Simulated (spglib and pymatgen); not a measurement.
Total pair distribution g(r) of the ideal crystal, all pairs weighted alike, broadened by a Gaussian of σ = 0.08 Å:

```
r (Å) | g(r)
      1.8 |  0.00
      1.9 | # 0.05
      2.0 | ###### 0.54
      2.1 | #################### 1.97
      2.2 | ######################### 2.40
      2.3 | ######## 0.81
      2.4 | # 0.07
      2.5 |  0.01
      2.6 | ## 0.23
      2.7 | ############## 1.36
      2.8 | ############################## 2.90
      2.9 | ######################## 2.31
      3.0 | ############ 1.12
      3.1 | ############## 1.32
      3.2 | ############### 1.42
      3.3 | ################# 1.67
      3.4 | ################ 1.59
      3.5 | ######### 0.84
      3.6 | ######### 0.90
      3.7 | ##### 0.51
      3.8 | ### 0.27
      3.9 | ###### 0.54
      4.0 | ########## 0.97
      4.1 | ######### 0.86
      4.2 | ##### 0.47
      4.3 | ## 0.22
      4.4 | ##### 0.47
      4.5 | ############ 1.12
      4.6 | ########## 1.01
      4.7 | ########## 1.00
      4.8 | ################ 1.54
      4.9 | ############### 1.47
      5.0 | ############# 1.23
      5.1 | ########## 0.96
      5.2 | ############ 1.12
      5.3 | ############ 1.11
      5.4 | ######## 0.78
      5.5 | ######## 0.80
      5.6 | ############## 1.33
      5.7 | ############## 1.34
      5.8 | ######## 0.82
      5.9 | ##### 0.52
      6.0 | ######## 0.74
```

### Question
To which candidate does the pair distribution belong?
A) Sr3(B3Rh4)2, Fmmm (No. 69), a = 5.5784 Å, b = 9.9832 Å, c = 17.1046 Å, α = β = γ = 90.00°
B) SrBPd4, Pnma (No. 62), a = 6.1500 Å, b = 5.5796 Å, c = 12.0197 Å, α = β = γ = 90.00°
C) YbBPd3, Pm-3m (No. 221), a = b = c = 4.2819 Å, α = β = γ = 90.00°
D) Sr2H4Pd, Pnma (No. 62), a = 7.6496 Å, b = 5.5206 Å, c = 9.7460 Å, α = β = γ = 90.00°

### Answer
B, SrBPd4, Pnma (No. 62), a = 6.1500 Å, b = 5.5796 Å, c = 12.0197 Å, α = β = γ = 90.00°

Other candidates: Sr2H4Pd, DFT-relaxed, Materials Project mp-1179173; Sr3(B3Rh4)2, DFT-relaxed, Materials Project mp-568771; YbBPd3, DFT-relaxed, Materials Project mp-10135.

Coordinates from mp-1191090 of the Materials Project (computed, not measured). Worked out with spglib and pymatgen to 0.01 Å.
